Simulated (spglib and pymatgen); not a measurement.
Space group Pmmn, origin choice 1 (No. 59); a = 5.380 Å, b = 8.834 Å, c = 7.796 Å, α = β = γ = 90.00°

| atom | site | symmetry | x | y | z |
|---|---|---|---|---|---|
| Hf | 4e | m.. | 0.0000 | 0.2803 | 0.1554 |
| Hf | 2a | mm2 | 0.0000 | 0.0000 | 0.7176 |
| V | 4d | -1 | 0.2500 | 0.2500 | 0.5000 |
| Ga | 4e | m.. | 0.5000 | 0.1877 | 0.2298 |
| Ga | 2a | mm2 | 0.0000 | 0.0000 | 0.3664 |
| Ga | 2b | mm2 | 0.0000 | 0.5000 | 0.4348 |
| Ga | 4f | .m. | 0.2395 | 0.0000 | 0.0400 |

Q: Do the factor-group analysis of the Γ-point phonons.

A: Point group mmm, 22 atoms in the primitive cell, 66 modes. Γ = 9Ag + 3B1g + 7B2g + 8B3g + 6Au + 12B1u + 11B2u + 10B3u. Acoustic: B1u + B2u + B3u. IR active: 11B1u + 10B2u + 9B3u. Raman active: 9Ag + 3B1g + 7B2g + 8B3g. Silent: 6Au. (Labels as in phonopy's character tables, standard setting.)

Structure: Materials Project mp-1191713, relaxed with DFT. By spglib and pymatgen, symprec 0.01 Å.
